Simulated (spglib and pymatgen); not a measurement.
**NaCaH6Ir: a form to analyse**

```
CELL_PARAMETERS angstrom
      0.00000     3.61304     3.61304
      3.61304     0.00000     3.61304
      3.61304     3.61304     0.00000
ATOMIC_POSITIONS crystal
  Na 0.75000 0.75000 0.75000
  Ca 0.25000 0.25000 0.25000
  H  0.76738 0.23262 0.23262
  H  0.76738 0.76738 0.23262
  H  0.23262 0.76738 0.76738
  H  0.23262 0.23262 0.76738
  H  0.23262 0.76738 0.23262
  H  0.76738 0.23262 0.76738
  Ir 0.00000 0.00000 0.00000
```

**Question.** Give the reciprocal lattice vectors (with 2π) and the volume of the Brillouin zone.

**Answer.** rows in 1/Å:
```
-0.8695   0.8695   0.8695
 0.8695  -0.8695   0.8695
 0.8695   0.8695  -0.8695
```

Zone volume 2.630 Å⁻³.

**Question.** How many irreducible k-points remain of a Γ-centred 6×6×6 mesh, with time reversal?

**Answer.** 16 of 216.

The structure is the DFT-relaxed one (GGA, GGA+U or r2SCAN) of Materials Project entry mp-1180133. By spglib and pymatgen, symprec 0.01 Å.
